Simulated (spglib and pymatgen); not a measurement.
Space group P2₁/c (No. 14); a = 5.543 Å, b = 5.758 Å, c = 9.649 Å, α = γ = 90.00°, β = 124.49°

| atom | site | symmetry | x | y | z |
|---|---|---|---|---|---|
| Ca | 4e | 1 | 0.2318 | 0.0584 | 0.2488 |
| In | 2b | -1 | 0.5000 | 0.5000 | 0.5000 |
| Os | 2c | -1 | 0.0000 | 0.0000 | 0.5000 |
| O | 4e | 1 | 0.7670 | 0.3102 | 0.0571 |
| O | 4e | 1 | 0.1230 | 0.2879 | 0.4409 |
| O | 4e | 1 | 0.3469 | 0.4597 | 0.2365 |

Q: List the strongest reflections for Cu Kα1 radiation (λ = 1.54056 Å).

A: Simulated powder pattern, Cu Kα1, λ = 1.54056 Å (kinematic, ideal powder, no thermal factors, no anomalous dispersion; the 30 strongest lines at most, above 1 %, up to 2θ = 90°):

```tsv
2θ (°)	I/Imax (%)	hkl
19.01	14	(011)
19.41	9.0	(100)
22.24	100	(-1 1 1)
22.34	46	(002)
31.04	43	(020)
31.61	88	(111)
31.85	87	(-1 1 3)
32.27	39	(-2 0 2)
38.58	13	(022)
39.41	6.5	(200)
45.39	43	(-2 2 2)
45.59	23	(004)
50.27	17	(-1 3 1)
50.99	12	(220)
51.13	13	(113)
51.31	14	(-2 2 4)
51.45	10	(-1 1 5)
51.93	9.7	(-3 1 3)
55.58	16	(131)
55.73	17	(-1 3 3)
56.18	20	(024)
56.66	11	(202)
56.99	20	(-3 1 1)
57.25	8.8	(-2 0 6)
57.43	21	(-3 1 5)
66.02	11	(222)
66.56	11	(-2 2 6)
69.38	6.5	(042)
75.33	7.5	(115)
75.71	7.8	(-1 1 7)
```

The structure is the DFT-relaxed one (GGA, GGA+U or r2SCAN) of Materials Project entry mp-1188515. (spglib and pymatgen; tolerance 0.01 Å.)
